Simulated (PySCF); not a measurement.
PySCF input (TPSSh/def2-TZVPD):

```python
from pyscf import gto, scf, dft

mol = gto.M(
    atom='''
    Al   -0.00000000   -0.00000000   -0.65793774
    F     0.00000000    0.00000000    0.95035451
    ''',
    basis='def2-tzvpd',
    charge=1,
    spin=1,
    symmetry='C2v',
    verbose=4,
)

mf = dft.UKS(mol, xc='tpssh').density_fit(auxbasis='def2-universal-jkfit')
mf.grids.level = 3
mf.conv_tol = 1e-9
mf.max_cycle = 100
mf.max_memory = 1500
mf.kernel()
if not mf.converged:
    mf = mf.newton()
    mf.kernel(mf.make_rdm1())
mf.analyze()
```

End of the output:

```
Extra cycle  E= -342.040018573874  delta_E= -7.61e-11  |g|= 4.59e-06  |ddm|= 1.13e-05
converged SCF energy = -342.040018573874  <S^2> = 0.75071291  2S+1 = 2.0007128
**** SCF Summaries ****
Total Energy =                        -342.040018573873908
Nuclear Repulsion Energy =              38.496569064260548
One-electron Energy =                 -546.851400280749317
Two-electron Energy =                  166.314812642614868
Two-electron Coulomb Energy =          195.224149194412462
DFT Exchange-Correlation Energy =      -28.909336551797583
HOMO-LUMO gap [eV] =                     2.064609427837429
Wave-function symmetry = A1
alpha occupancy for each irrep:     A1   A2   B1   B2
                                     7    0    2    2
beta  occupancy for each irrep:     A1   A2   B1   B2
                                     6    0    2    2
**** MO energy ****
alpha MO #1 (A1 #1), energy= -56.2848802512198 occ= 1
alpha MO #2 (A1 #2), energy= -24.8407982909995 occ= 1
alpha MO #3 (A1 #3), energy= -4.45112447260647 occ= 1
alpha MO #4 (B1 #1), energy= -2.99555250006723 occ= 1
alpha MO #5 (B2 #1), energy= -2.99555250006725 occ= 1
alpha MO #6 (A1 #4), energy= -2.99084368436557 occ= 1
alpha MO #7 (A1 #5), energy= -1.39439527679918 occ= 1
alpha MO #8 (A1 #6), energy= -0.712656474139983 occ= 1
alpha MO #9 (B1 #2), energy= -0.648516675146964 occ= 1
alpha MO #10 (B2 #2), energy= -0.648516675146962 occ= 1
alpha MO #11 (A1 #7), energy= -0.556778161254712 occ= 1
alpha MO #12 (B1 #3), energy= -0.330657829869359 occ= 0
alpha MO #13 (B2 #3), energy= -0.330657829869362 occ= 0
alpha MO #14 (A1 #8), energy= -0.238233818184746 occ= 0
alpha MO #15 (A1 #9), energy= -0.138335662407704 occ= 0
alpha MO #16 (A1 #10), energy= -0.117903761692611 occ= 0
alpha MO #17 (A2 #1), energy= -0.117903649860137 occ= 0
alpha MO #18 (B1 #4), energy= -0.0862270586009393 occ= 0
alpha MO #19 (B2 #4), energy= -0.0862270586009397 occ= 0
alpha MO #20 (A1 #11), energy= -0.066981948239732 occ= 0
alpha MO #21 (A1 #12), energy= -0.0421423376327361 occ= 0
alpha MO #22 (B1 #5), energy= -0.0377871540947137 occ= 0
alpha MO #23 (B2 #5), energy= -0.0377871540947146 occ= 0
alpha MO #24 (A1 #13), energy= 0.0271101796422781 occ= 0
alpha MO #25 (A2 #2), energy= 0.0271103648772396 occ= 0
alpha MO #26 (B1 #6), energy= 0.0394861752017692 occ= 0
alpha MO #27 (B2 #6), energy= 0.0394861752017697 occ= 0
alpha MO #28 (A1 #14), energy= 0.0495322517571077 occ= 0
alpha MO #29 (A1 #15), energy= 0.0634602207613473 occ= 0
alpha MO #30 (B1 #7), energy= 0.0687119110590464 occ= 0
alpha MO #31 (B2 #7), energy= 0.0687119110590491 occ= 0
alpha MO #32 (A1 #16), energy= 0.150255515471763 occ= 0
alpha MO #33 (A1 #17), energy= 0.25658913656175 occ= 0
alpha MO #34 (A2 #3), energy= 0.289396741648702 occ= 0
alpha MO #35 (A1 #18), energy= 0.289396920734577 occ= 0
alpha MO #36 (B1 #8), energy= 0.389899285078633 occ= 0
alpha MO #37 (B2 #8), energy= 0.389899285078629 occ= 0
alpha MO #38 (A1 #19), energy= 0.451263635163112 occ= 0
alpha MO #39 (B1 #9), energy= 0.463048365757646 occ= 0
alpha MO #40 (B2 #9), energy= 0.463048365757643 occ= 0
alpha MO #41 (A1 #20), energy= 0.501403357056661 occ= 0
alpha MO #42 (A2 #4), energy= 0.509293096525587 occ= 0
alpha MO #43 (A1 #21), energy= 0.509293877402517 occ= 0
alpha MO #44 (B1 #10), energy= 0.553234379589618 occ= 0
alpha MO #45 (B2 #10), energy= 0.553234379589612 occ= 0
alpha MO #46 (B1 #11), energy= 0.590147371034799 occ= 0
alpha MO #47 (B2 #11), energy= 0.590147371034797 occ= 0
alpha MO #48 (A1 #22), energy= 0.620913345040321 occ= 0
alpha MO #49 (A2 #5), energy= 0.620913774383394 occ= 0
alpha MO #50 (A1 #23), energy= 0.818639565646016 occ= 0
alpha MO #51 (B1 #12), energy= 0.85398323246755 occ= 0
alpha MO #52 (B2 #12), energy= 0.853983232467504 occ= 0
alpha MO #53 (A1 #24), energy= 0.93146897643792 occ= 0
alpha MO #54 (A1 #25), energy= 1.17924861786395 occ= 0
alpha MO #55 (B1 #13), energy= 1.64940242174033 occ= 0
alpha MO #56 (B2 #13), energy= 1.64940242174032 occ= 0
alpha MO #57 (A1 #26), energy= 1.75223802082999 occ= 0
alpha MO #58 (A1 #27), energy= 1.9880978377566 occ= 0
alpha MO #59 (A2 #6), energy= 1.98809923136502 occ= 0
alpha MO #60 (B1 #14), energy= 2.12649231139786 occ= 0
alpha MO #61 (B2 #14), energy= 2.12649231139786 occ= 0
alpha MO #62 (A1 #28), energy= 2.51366634622373 occ= 0
alpha MO #63 (B1 #15), energy= 3.11543044758957 occ= 0
alpha MO #64 (B2 #15), energy= 3.11543044758955 occ= 0
alpha MO #65 (A1 #29), energy= 3.53913503876396 occ= 0
alpha MO #66 (A1 #30), energy= 3.93302619077048 occ= 0
alpha MO #67 (B1 #16), energy= 6.67071560693401 occ= 0
alpha MO #68 (B2 #16), energy= 6.67071560693406 occ= 0
alpha MO #69 (A1 #31), energy= 6.67428834494913 occ= 0
alpha MO #70 (A2 #7), energy= 6.67432346178271 occ= 0
alpha MO #71 (A1 #32), energy= 6.70885016257814 occ= 0
alpha MO #72 (B1 #17), energy= 6.7203530375753 occ= 0
alpha MO #73 (B2 #17), energy= 6.7203530375753 occ= 0
alpha MO #74 (A1 #33), energy= 6.77680595489012 occ= 0
alpha MO #75 (A2 #8), energy= 8.19790768638208 occ= 0
alpha MO #76 (A1 #34), energy= 8.19818341494422 occ= 0
alpha MO #77 (B1 #18), energy= 8.28546227504431 occ= 0
alpha MO #78 (B2 #18), energy= 8.28546227504432 occ= 0
alpha MO #79 (A1 #35), energy= 8.48717721843989 occ= 0
alpha MO #80 (B1 #19), energy= 8.85561219264852 occ= 0
alpha MO #81 (B2 #19), energy= 8.85561219264848 occ= 0
alpha MO #82 (A1 #36), energy= 9.29864752831794 occ= 0
alpha MO #83 (A1 #37), energy= 56.9282277435797 occ= 0
beta  MO #1 (A1 #1), energy= -56.2808727908577 occ= 1
beta  MO #2 (A1 #2), energy= -24.8375542455695 occ= 1
beta  MO #3 (A1 #3), energy= -4.4443299348186 occ= 1
beta  MO #4 (B1 #1), energy= -2.99026295354607 occ= 1
beta  MO #5 (B2 #1), energy= -2.99026295354608 occ= 1
beta  MO #6 (A1 #4), energy= -2.98301142937664 occ= 1
beta  MO #7 (A1 #5), energy= -1.38665611863046 occ= 1
beta  MO #8 (A1 #6), energy= -0.693445856315677 occ= 1
beta  MO #9 (B1 #2), energy= -0.646614760351596 occ= 1
beta  MO #10 (B2 #2), energy= -0.646614760351593 occ= 1
beta  MO #11 (A1 #7), energy= -0.480905163594102 occ= 0
beta  MO #12 (B1 #3), energy= -0.293403433602366 occ= 0
beta  MO #13 (B2 #3), energy= -0.293403433602371 occ= 0
beta  MO #14 (A1 #8), energy= -0.219828143390117 occ= 0
beta  MO #15 (A1 #9), energy= -0.114142239216388 occ= 0
beta  MO #16 (A1 #10), energy= -0.0962927845596064 occ= 0
beta  MO #17 (A2 #1), energy= -0.0962927780659452 occ= 0
beta  MO #18 (B1 #4), energy= -0.0719708090735907 occ= 0
beta  MO #19 (B2 #4), energy= -0.0719708090735978 occ= 0
[...]
```
